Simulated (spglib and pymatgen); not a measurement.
Space group P-62m (No. 189); a = b = 7.6729 Å, c = 3.9952 Å, α = β = 90.00°, γ = 120.00°

```csv
atom,site,symmetry,x,y,z
Y,3f,m2m,0.0000,0.5937,0.0000
Cd,3g,m2m,0.7427,0.7427,0.5000
Au,2d,-6..,0.3333,0.6667,0.5000
Au,1a,-62m,0.0000,0.0000,0.0000
```

Task: List the spots of the zero-order Laue zone for the beam along [011].

Result: one of each Friedel pair, out to 0.72 1/Å (kinematic intensities, thin crystal, no double diffraction; above 0.5 % of the strongest):

```json
[
 {"hkl": "1 -1 1", "g (1/Å)": "0.292", "d (Å)": "3.424", "I (%)": "3.6"},
 {"hkl": "0 1 -1", "g (1/Å)": "0.292", "d (Å)": "3.424", "I (%)": "3.6"},
 {"hkl": "200", "g (1/Å)": "0.301", "d (Å)": "3.322", "I (%)": "2.5"},
 {"hkl": "2 -1 1", "g (1/Å)": "0.361", "d (Å)": "2.767", "I (%)": "60"},
 {"hkl": "1 1 -1", "g (1/Å)": "0.361", "d (Å)": "2.767", "I (%)": "60"},
 {"hkl": "300", "g (1/Å)": "0.451", "d (Å)": "2.215", "I (%)": "100"},
 {"hkl": "3 -1 1", "g (1/Å)": "0.470", "d (Å)": "2.126", "I (%)": "26"},
 {"hkl": "2 1 -1", "g (1/Å)": "0.470", "d (Å)": "2.126", "I (%)": "26"},
 {"hkl": "1 -2 2", "g (1/Å)": "0.564", "d (Å)": "1.772", "I (%)": "5.6"},
 {"hkl": "4 -1 1", "g (1/Å)": "0.598", "d (Å)": "1.674", "I (%)": "4.8"},
 {"hkl": "3 1 -1", "g (1/Å)": "0.598", "d (Å)": "1.674", "I (%)": "4.8"},
 {"hkl": "400", "g (1/Å)": "0.602", "d (Å)": "1.661", "I (%)": "10"},
 {"hkl": "3 -2 2", "g (1/Å)": "0.640", "d (Å)": "1.563", "I (%)": "14"},
 {"hkl": "1 2 -2", "g (1/Å)": "0.640", "d (Å)": "1.563", "I (%)": "14"},
 {"hkl": "4 -2 2", "g (1/Å)": "0.723", "d (Å)": "1.384", "I (%)": "10"},
 {"hkl": "2 2 -2", "g (1/Å)": "0.723", "d (Å)": "1.384", "I (%)": "10"}
]
```

The structure is the DFT-relaxed one (GGA, GGA+U or r2SCAN) of Materials Project entry mp-1206674. Worked out with spglib and pymatgen to 0.01 Å.
